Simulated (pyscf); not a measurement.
Thermochemistry of product channels of [O=Al]• + hydrogen (H₂) on the doublet surface, in kcal/mol, from ωB97M-D3(BJ)/def2-TZVP energies (ideal gas, 1 atm, RRHO with modes under 100 cm⁻¹ raised to 100, one conformer, R ln 2 for rigid chiral ones). PySCF, gas phase, ωB97X-D3(BJ)/def2-SVP geometries.

```json
[
 {"products": "AlH₂• + O atom (O) [triplet]", "ΔE": "+103.1", "ΔH(298 K)": "+101.6", "ΔG(298 K)": "+100.4", "ΔG(600 K)": "…"},
 {"products": "AlH [singlet] + hydroxyl (OH•)", "ΔE": "+46.1", "ΔH(298 K)": "+46.2", "ΔG(298 K)": "+45.0", "ΔG(600 K)": "…"}
]
```

**Question.** Fill in the missing entries.

**Answer.** 
- AlH₂• + O atom (O) [triplet], ΔG(600 K): +99.2
- AlH [singlet] + hydroxyl (OH•), ΔG(600 K): +43.8

These are energies of the channels, which say nothing of barriers. Left out: orbital degeneracy and the spin-orbit lowering of OH, O. The term symbol of open-shell O=Al was not checked; spin-orbit terms and orbital degeneracy are left out.
